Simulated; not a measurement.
**Bethe-Salpeter calculation for Diamond (Fd-3m, 2 atoms a cell)**

Aim: the lowest excitons of Diamond (Fd-3m, 2 atoms a cell), their binding, and the absorption edge.

Main program and level: unnamed code; G0W0 and the Bethe-Salpeter equation on PBE, plane waves, PAW.

## 1. The starting structure

It takes space group Fd-3m (No. 227, cubic). The conventional cell has a = 3.567 Å, b = 3.567 Å, c = 3.567 Å, α = 90.00°, β = 90.00°, γ = 90.00°. Nearest to C lie 4 C at 1.54 Å.

The cell and positions come from the Crystallography Open Database and are kept as given unless a step says otherwise.

## 2. G0W0 for the gap opening

Now the one-shot GW correction: screening in the RPA, then the self-energy of the levels asked for. This step takes PAW set soft_1 files.

This step: G0W0 on PBE, plane waves, PAW; PAW set soft_1.

Contents of input.yaml:

```yaml
crystal:
  lattice:
    - [0.0, 1.78337, 1.78337]
    - [1.78337, 0.0, 1.78337]
    - [1.78337, 1.78337, 0.0]
  atoms:
    - { symbol: C, position: [0.0, 0.0, 0.0] }
    - { symbol: C, position: [0.25, 0.25, 0.25] }
kpoints:
  mp_grid: { grid: [8, 8, 8] }
hamiltonian:
  xc: pbe
  pseudopotentials: { kind: paw, paw: { folder: soft_1 } }
scf:
  occupations: { method: fixed }
gw:
  n_empty_bands: 72
  ecut_chi: 200.0
  qp_bands: [v2, c2]
  qp_kpoints: band_edges
  screening: { model: contour_deformation }
```

Launch:

```
> dft run input.yaml --threads 3 --pin off --max-ram 92160MiB --backend cuda --events-out ev --progress --plain --runs-dir out --devices 1 --max-vram 13GiB
```

Numbers of over 12 decimals in the logs are rounded to 6 here.

What it wrote:

```text
GPUs: using 1 of 1 available (devices: 1).
Engine: dft, x86_64-unknown-linux-gnu
Pseudopotentials: kind: paw
Pseudopotential: C, paw, valence charge 4, recommended cutoff 420 eV (normal), soft_1/C.paw
Functional definition: PBE
  parameter kappa = 0.804
  parameter beta = 0.066725
  exchange = pbe_x(kappa = kappa, mu = beta*pi^2/3)
  correlation = pbe_c(beta = beta)
device memory: the entry about to start is reckoned to put 0.3 GiB on a device that reports 53.2 GiB free (of which the cap on the GPU budget leaves the run 13.0 GiB)
GPU FFT provider: cuFFT
GPU libraries: cuBLAS 13.8.2, cuFFT 12.4.0, cuSOLVER 12.3.4
Crystal: 2 atoms, lattice volume = 11.344 Å³
Basis set: ecut = 420 eV, 229 PW (Γ)
Bands: 8, of which v1, the nominal top of the filled ones, is band 4 counted from 1 (3 counted from 0)
Symmetry: 48 space group operations
Space group: Fd-3m (ITA 227), of the structure as read, at distance tolerance 2.2e-5 Å
k-points: 29 of 512
Non-local potential: C, projectors of the file, l = 0: 2, l = 1: 2, l = 2: 1
PAW form: soft (Blöchl's): semilocal exchange-correlation on the pseudo side does not see the compensation charge
PAW one-centre angular grid: C, 110 points (default); XC on 64 Gauss nodes
Initial density: superposition of atomic densities (chi_scale 0.1, normalization cell)
Initial wavefunctions: pseudopotential atomic-orbital guess
GPU buffer pool allocated for 5832 grid points (all kernels)
GPU transforms: local potential and band sums: pruned to the plane-wave sphere, on 18×18×18
Functional: x = pbe(κ = 0.804, μ = 0.219515), c = pbe(β = 0.066725)
[...]
gw.qp_kpoints: band_edges: 12 of 29 stored k-points solved, in 1 pass; an edge of the gap read off the rows below is read off those points alone
    valence top: of the k-points left out ik 11 came nearest to being solved in a further pass, in band 4 (counted from 1, as in the quasiparticle table): it holds the edge there only if its correction is more favourable than any solved in that band by at least 0.760 eV; those differ by 0.451 eV
    conduction bottom: of the k-points left out ik 18 came nearest to being solved in a further pass, in band 5 (counted from 1, as in the quasiparticle table): it holds the edge there only if its correction is more favourable than any solved in that band by at least 0.790 eV; those differ by 0.566 eV
    ik  band        ε_KS         Σx   Σc(E_QP)       V_xc       Z   E_QP_lin       E_QP  E_QP is
     0     3     13.3475   -20.0923     1.5530   -17.7677  0.8276    12.5738    12.5758  root
     0     4     13.3475   -20.0923     1.5530   -17.7677  0.8276    12.5738    12.5758  root
     0     5     18.9397   -10.2647    -5.1483   -16.3866  0.8280    19.9174    19.9133  root
     0     6     18.9397   -10.2647    -5.1483   -16.3866  0.8280    19.9174    19.9133  root
     1     3     12.6943   -20.0846     1.7191   -17.5688  0.8260    11.8952    11.8976  root
     1     4     12.6943   -20.0846     1.7191   -17.5688  0.8260    11.8952    11.8976  root
     1     5     19.7965   -10.1919    -5.3972   -16.5994  0.8248    20.8116    20.8068  root
     1     6     19.7965   -10.1919    -5.3972   -16.5994  0.8248    20.8116    20.8068  root
[...]
28     3      5.0186   -20.7255     4.0533   -15.4497  0.7895     3.7813     3.7962  root
    28     4      5.0186   -20.7255     4.0533   -15.4497  0.7895     3.7813     3.7962  root
    28     5     23.9675    -7.7279    -6.3137   -14.8953  0.8180    24.8265    24.8213  root
    28     6     23.9675    -7.7279    -6.3137   -14.8953  0.8180    24.8265    24.8213  root
[key lines of the parts left out:]
SCF converged after 5 iterations
Free energy (F): -501.613649 eV
Fermi energy:    13.347481 eV
```

Run time: 17 s. Hardware: 1 × NVIDIA H100 80GB HBM3 (shared by 6 runs) with 3 threads of AMD EPYC 7R13 (Zen 3), shared host; peak memory 0.96 GiB.

Numbers from this step:

```yaml
bands_summed: 76
rpa_eps_infinity_on_this_mesh_eigenvalues: 5.608, 5.608, 5.608
plane_waves_in_the_screening_matrix: 65
q_points_in_the_mesh: 512
g0w0_gap_on_the_mesh: 5.472 eV
k_of_the_valence_top: 0, 0, 0
k_of_the_conduction_bottom: 0, 0.375, 0.375
starting_gap_on_the_mesh: 4.141 eV
z_at_the_valence_top: 0.8276
z_at_the_conduction_bottom: 0.8391
least_direct_g0w0_gap_on_the_computed_points: 7.338 eV
```

The gap on the mesh goes from 4.14 eV to 5.47 eV, a correction of +1.33 eV. Between the two edge states, bare exchange in place of the xc potential would open the gap by 7.80 eV, and correlation takes back 6.47 eV.

The least gap on the mesh changes by +1.332 eV and the levels at the start's least direct gap part by 1.745 eV; the latter is taken as a rigid shift (scissors) of the empty bands in the next step.

## 3. Excitons and spectrum

Optical absorption needs the electron-hole interaction, solved here in a basis of vertical transitions on the mesh. The screening is rebuilt for this mesh, statically, with 18 empty bands and 150 eV, which need not match the G0W0 run that gave the shift.

This step: Bethe-Salpeter equation with static RPA screening on PBE, plane waves, PAW; PAW set soft_1.

input.yaml, the sections that differ from step 2:

```yaml
kpoints:
  mp_grid: { grid: [10, 10, 10] }
gw:
  n_empty_bands: 18
  ecut_chi: 150
  qp_bands: [v1, c1]
  qp_kpoints: []
  bse:
    transition_bands: [v3, c3]
    qp_source: scissors
    spin: both
    broadening: 0.15
    e_max: 13
    de: 0.1
    n_excitons: 12
    scissors: 1.745
# crystal, hamiltonian, scf: as in step 2
```

What it wrote:

```text
GPUs: using 1 of 1 available (devices: 1).
[...]
GPU FFT provider: cuFFT
GPU libraries: cuBLAS 13.8.2, cuFFT 12.4.0, cuSOLVER 12.3.4
Crystal: 2 atoms, lattice volume = 11.344 Å³
Basis set: ecut = 420 eV, 229 PW (Γ)
Bands: 8, of which v1, the nominal top of the filled ones, is band 4 counted from 1 (3 counted from 0)
[... 1 set-up line left out ...]
[...]
k-points: 47 of 1000
[...]
GPU buffer pool allocated for 5832 grid points (all kernels)
[...]
SCF iter   1: F=—  HF=-502.168020 eV  |F-HF|=—  |Δ(HF+E_count)|=         —  Δρ=1.39e-1  dr2=1.54e0  ethr=3.10e-3  ⟨swp⟩=4.0  Hψ=2232  notcnv=0  defer=69
[...]
SCF iter   5: F=-501.614362 eV  HF=-501.614362 eV  |F-HF|=6.55e-8  |Δ(HF+E_count)|=   2.10e-6  Δρ=3.58e-5  dr2=3.50e-8  ethr=1.25e-9  ⟨swp⟩=5.0  Hψ=1792  notcnv=0
SCF 1 converged in 5 iterations: F = -501.614362 eV  dr2 = 3.50e-8
[...]
NSCF: frozen V_eff on 47 k-points, pencils in batches of 32, up to order 32
[...]
G₀W₀ screening: q 1/47
[... further progress lines ...]
BSE kernel: spin channel 1/2
BSE solve: spin channel 1/2
BSE kernel: spin channel 2/2
BSE solve: spin channel 2/2
[...]
NSCF: frozen V_eff on 1 k-points
[...]
SCF converged after 5 iterations
Free energy (F): -501.614362 eV
[...]
Internal energy: -501.614362 eV  (E = F + TS)
E sigma→0 (E₀):  -501.614362 eV
Fermi energy:    13.347118 eV
[...]
--- Band table (eV; the first three rows and the last of 47) ---
[...]
--- G₀W₀: static screening alone, 1000 q-points, 18 empty bands' worth ---
[...]
no quasiparticle row is asked (gw.qp_kpoints: []): no self-energy is formed
--- BSE, the full Hamiltonian: transition bands 2..7 (1-based), QP source scissors Δ = 1.7450 eV, η = 0.1500 eV ---
  direct gap over the transition bands E_g = 7.3373 eV
  independent-particle ε₂ (isotropic): the first peak in photon energy that reaches 0.5 of the largest value on the photon grid stands at 12.8000 eV
  singlet: D = 9225 transitions (at most N_k N_v N_c = 1000·4·4), matrices of 28.39 MB by symmetry, their asymmetry as assembled 7.55e-14
    solver: dense (9225 poles)
    ε₂ (isotropic): the first peak in photon energy that reaches 0.5 of the largest value on the photon grid stands at 9.3000 eV
    lowest excitons Ω (binding E_g − Ω): Ω1 = 7.0427 eV (0.2945 eV) Ω2 = 7.0427 eV (0.2945 eV) Ω3 = 7.0427 eV (0.2945 eV)
  triplet (exchange-off; dark — its exciton energies are the physical product): D = 9225 transitions (at most N_k N_v N_c = 1000·4·4), matrices of 28.39 MB by symmetry, their asymmetry as assembled 7.55e-14
    solver: dense (9225 poles)
[...]
```

Elapsed: 33 s, on 1 × NVIDIA H100 80GB HBM3 (shared by 6 runs) with 3 threads; peak memory 1.1 GiB; 43 s of CPU time.

This step gave:

- RPA ε∞ on this mesh (eigenvalues): 5.547, 5.547, 5.547
- lowest singlet exciton: 7.043 eV
- binding of the lowest state below the direct gap: 0.2945 eV
- first strong exciton (over a fiftieth of the strongest listed): 7.044 eV
- direct gap of the transition levels: 7.337 eV
- transitions in the window: 9225
- lowest triplet exciton: 7.025 eV
- triplet binding: 0.3127 eV

The binding is 0.90 times the screened Coulomb term of one mesh cell (0.33 eV), so it is not shown settled.

The lowest singlet stands at 7.043 eV, 0.295 eV under the least direct gap on its mesh.

Singlet. Lines of the exciton spectrum (strongest = 100):

| position (eV) | lines merged | label | weight, relative |
| --- | --- | --- | --- |
| 7.043 | 3 | binding 0.295 eV | 0.0 |
| 7.044 | 3 | binding 0.294 eV | 100 |
| 7.046 | 2 | binding 0.291 eV | 0.0 |
| 7.055 | 1 | binding 0.282 eV | 0.0 |
| 7.635 | 2 | 0.298 eV above the gap | 0.0 |
| 7.648 | 1 | 0.311 eV above the gap | 0.0 |

Labels count from the least direct gap. A state built on deeper or higher bands can be bound though it lies near or above that gap.

The ε₂ has structure finer than the step of the table below, so its rows give means over 0.25 eV, whole bins alone (the curve runs from 0 to 13 eV). Peaks (eV: height): BSE xx=yy=zz 7.900: 11.7, 9.300: 14.5, 10.500: 13.1, 11.100: 21.6, 11.900: 26.4; no interaction, no local fields xx=yy=zz 8.400: 5.49, 9.700: 7.45, 12.800: 26.0.

Lorentzian half-width 0.15 eV; transition window only. Limits: finite bands, cutoff and mesh; exciton not shown settled in the k mesh. The ε₂ by photon energy; means over each step:

| photon energy (eV) | BSE xx=yy=zz | no interaction, no local fields xx=yy=zz |
| --- | --- | --- |
| 0.25 | 0.00298 | 0.00201 |
| 0.50 | 0.00599 | 0.00403 |
| 0.75 | 0.00905 | 0.00607 |
| 1.00 | 0.0122 | 0.00815 |
| 1.25 | 0.0154 | 0.0103 |
| 1.50 | 0.0188 | 0.0125 |
| 1.75 | 0.0223 | 0.0148 |
| 2.00 | 0.0260 | 0.0172 |
| 2.25 | 0.0300 | 0.0197 |
| 2.50 | 0.0343 | 0.0223 |
| 2.75 | 0.0389 | 0.0252 |
| 3.00 | 0.0439 | 0.0282 |
| 3.25 | 0.0495 | 0.0315 |
| 3.50 | 0.0557 | 0.0350 |
| 3.75 | 0.0627 | 0.0389 |
| 4.00 | 0.0706 | 0.0433 |
| 4.25 | 0.0798 | 0.0481 |
| 4.50 | 0.0905 | 0.0536 |
| 4.75 | 0.103 | 0.0598 |
| 5.00 | 0.119 | 0.0671 |
| 5.25 | 0.138 | 0.0756 |
| 5.50 | 0.163 | 0.0860 |
| 5.75 | 0.197 | 0.0989 |
| 6.00 | 0.247 | 0.116 |
| 6.25 | 0.329 | 0.139 |
| 6.50 | 0.500 | 0.174 |
| 6.75 | 1.06 | 0.241 |
| 7.00 | 2.62 | 0.435 |
| 7.25 | 1.98 | 1.09 |
| 7.50 | 2.10 | 0.981 |
| 7.75 | 6.18 | 0.746 |
| 8.00 | 9.14 | 1.42 |
| 8.25 | 4.75 | 4.12 |
| 8.50 | 3.85 | 4.56 |
| 8.75 | 2.79 | 3.28 |
| 9.00 | 4.46 | 1.84 |
| 9.25 | 11.5 | 1.57 |
| 9.50 | 9.14 | 3.59 |
| 9.75 | 5.95 | 6.74 |
| 10.00 | 7.52 | 4.69 |
| 10.25 | 8.17 | 4.55 |
| 10.50 | 11.5 | 4.72 |
| 10.75 | 10.0 | 5.01 |
| 11.00 | 17.3 | 5.05 |
| 11.25 | 18.4 | 5.44 |
| 11.50 | 19.6 | 8.75 |
| 11.75 | 22.1 | 8.72 |
| 12.00 | 23.0 | 10.2 |
| 12.25 | 14.4 | 12.4 |
| 12.50 | 6.94 | 17.0 |
| 12.75 | 4.86 | 24.0 |

## 4. Summary of results

* direct gap of the transition levels: 7.337 eV
* lowest singlet exciton: 7.043 eV (not shown settled in the k mesh)
* binding of the lowest state below the direct gap: 0.295 eV (not shown settled in the k mesh)
* first strong exciton (over a fiftieth of the strongest listed): 7.044 eV (not shown settled in the k mesh)
* lowest triplet exciton: 7.025 eV (not shown settled in the k mesh)
* BSE settings: 10×10×10 mesh, bands v3 to c3, scissors 1.745 eV, screening to 150 eV, broadening 0.15 eV
* known limits: not at the basis limit

What this shows: The lowest singlet lies at 7.043 eV, 0.295 eV below the direct gap of 7.337 eV; it is dark (under 2 % of the strongest listed), and the first strong state is at 7.044 eV. The lowest triplet lies 18 meV below the lowest singlet, which need not be its partner. Without the electron-hole interaction ε₂ is still high at the end of the range, so no peak is compared; the share of the area under ε₂ that lies below the direct gap goes from 2 % (broadening alone) to 3 %. One cell of this mesh carries a screened Coulomb term of about 0.33 eV (Madelung constant of a cube times e² over ε∞ and the supercell's size), and the binding is 0.90 times that, so much of it may be the mesh's own, and it is not shown settled. A rigid shift treats all transitions alike. In the G0W0 table the openings from the upper filled bands to the empty bands at the same k run from +1.67 to +2.15 eV (median +1.86), where the shift is +1.75 eV, so peaks stand off by such differences. Screening is static and electronic alone, with no phonons, and the spectrum holds only transitions inside the band window.

[Paths, hosts, dates, memory and timing lines, banners, echoed tables and standing remarks are left out of the program output.]

[Logs are printed without paths, hosts, clocks, repeated set-up lines and the standing remarks that a program may print on its own settings, such as how far it seeks lower states.]

[Runs of the session that timed out or met a known fault of the program may be left out.]

[Cells called generated may have been cut or substituted from an entry of the Crystallography Open Database or the Materials Project.]

[Hosts, paths, dates, database ids (printed as entryN), source tags and the programs' standing remarks are cut or masked in the printed files.]
